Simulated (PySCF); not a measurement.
Gas-phase reaction: C4H8 (isobutene) + 2 C2H6 → 4 C2H5

Computed with PySCF and rigid-rotor harmonic-oscillator thermochemistry at 1 bar. 'Table' is the NASA 1993 thermochemical table (part measured, part estimated). † marks an energy on the PBE0/def2-TZVP geometry and frequencies; other levels use their own. MP2 freezes the core. 6-31G* has spherical d functions here. Open shells (unrestricted): C2H5 (multiplicity 2); the rest are closed-shell singlets. B3LYP is the form with VWN-RPA correlation. MP2 isn't extrapolated to the basis-set limit. The table's entry may be an old estimate for C2H5 (not checked at source).

```csv
level,"ΔH°(298 K), kJ"
table,659.4
B3LYP/6-31G*,___
BLYP/def2-TZVP†,___
HF/6-31G*,425.8
MP2/def2-SVP†,682.8
MP2/def2-TZVPP†,693.1
PBE/def2-TZVP†,___
ωB97M-V/def2-TZVP†,___
```

Fill in the missing entries.


- B3LYP/6-31G*, ΔH°(298 K), kJ: 632.4
- BLYP/def2-TZVP†, ΔH°(298 K), kJ: 609.6
- PBE/def2-TZVP†, ΔH°(298 K), kJ: 634.5
- ωB97M-V/def2-TZVP†, ΔH°(298 K), kJ: 663.5
